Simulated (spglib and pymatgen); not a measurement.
## Sr2CaTeO6: one structure

Data:

```xyz
20
Lattice="5.8481 0.0000 0.0000 0.0000 5.9369 0.0000 -5.8173 0.0000 8.3089" Properties=species:S:1:pos:R:3 pbc="T T T"
Sr     2.8782     3.1985     2.0820
Sr    -2.8473     2.7384     6.2270
Sr     0.0613     0.2301     2.0725
Sr    -0.0305     5.7068     6.2364
Ca    -2.9087     0.0000     4.1545
Ca     0.0000     2.9684     0.0000
Te     2.9241     0.0000     0.0000
Te     0.0154     2.9684     4.1545
O      0.4926     3.1259     6.0466
O     -0.4617     2.8109     2.2624
O     -3.3704     0.1575     6.4168
O      3.4012     5.7794     1.8921
O      1.1076     4.5522     3.7679
O     -1.0768     1.3847     4.5410
O      1.8318     1.5837     0.3865
O     -1.8010     4.3532     7.9224
O     -1.3338     1.1371     7.9835
O      1.3646     4.7997     0.3254
O     -1.5441     4.1056     4.4798
O      1.5749     1.8313     3.8291
```

**Question.** Reduce this cell to its standard setting and name the space group.

**Answer.** Monoclinic, point group 2/m, Pearson symbol mP20; the primitive cell holds 20 atoms. Sites, in one of the equivalent choices of origin:

Space group P2₁/c (No. 14); a = 5.8481 Å, b = 5.9369 Å, c = 10.1429 Å, α = γ = 90.00°, β = 125.00°

```json
[
 {"atom": "Sr", "site": "4e", "symmetry": "1", "x": "0.2586", "y": "0.0387", "z": "0.2494"},
 {"atom": "Ca", "site": "2c", "symmetry": "-1", "x": "0.0000", "y": "0.0000", "z": "0.5000"},
 {"atom": "Te", "site": "2b", "symmetry": "-1", "x": "0.5000", "y": "0.5000", "z": "0.5000"},
 {"atom": "O", "site": "4e", "symmetry": "1", "x": "0.1919", "y": "0.4735", "z": "0.2723"},
 {"atom": "O", "site": "4e", "symmetry": "1", "x": "0.3595", "y": "0.2668", "z": "0.0465"},
 {"atom": "O", "site": "4e", "symmetry": "1", "x": "0.2723", "y": "0.8085", "z": "0.0392"}
]
```

Structure: Materials Project mp-11982, relaxed with DFT. Worked out with spglib and pymatgen to 0.01 Å.
